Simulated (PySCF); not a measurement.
Gas-phase reaction: WF6 + 3 Cl2 → WCl6 + 6 F

Computed with PySCF (xtb for GFN2) and rigid-rotor harmonic-oscillator thermochemistry at 1 bar. † marks an energy on the PBE0/def2-TZVP geometry and frequencies; other levels use their own. CCSD(T) freezes the core. Open shells (unrestricted): F (multiplicity 2, electronic degeneracy 6); the rest are closed-shell singlets. GFN2 has no spin-polarisation term. Spin-orbit splitting is ignored; it lowers the true energy and changes the entropy of F. B3LYP is the form with VWN-RPA correlation. W: scalar-relativistic def2 core potential, no spin-orbit coupling. CCSD(T) isn't extrapolated to the basis-set limit. The harmonic model lacks anharmonicity and excited electronic states, which grow with temperature; levels with a mode under 35 cm⁻¹ are left out. Soft modes under 120 cm⁻¹ make the harmonic entropy rough for WCl6. Warning, large T1 diagnostic: WCl6, WF6 (CCSD(T)/def2-SVP†).

ΔH° and ΔS° at 298 K: B3LYP/def2-TZVP† 1736 kJ, 362 J/K; BLYP/def2-TZVP† 1836 kJ, 362 J/K; CCSD(T)/def2-SVP† 1520 kJ, 362 J/K; GFN2-xTB 2054 kJ, 354 J/K.

Q: With the heat capacities included, give log10 K (1 bar) at 500, 600, 1200, 1800, 2000 K from B3LYP/def2-TZVP†, BLYP/def2-TZVP†, CCSD(T)/def2-SVP†, GFN2-xTB.

A: 
```
T (K)  B3LYP/def2-TZVP†  BLYP/def2-TZVP†  CCSD(T)/def2-SVP†  GFN2-xTB
-----  ----------------  ---------------  -----------------  --------
500              -162.2           -172.7             -139.7    -195.9
600              -131.8           -140.6             -113.0    -160.0
1200              -55.6            -60.0              -46.2     -70.1
1800              -30.1            -33.0              -23.8     -40.0
2000              -24.9            -27.6              -19.3     -34.0
```
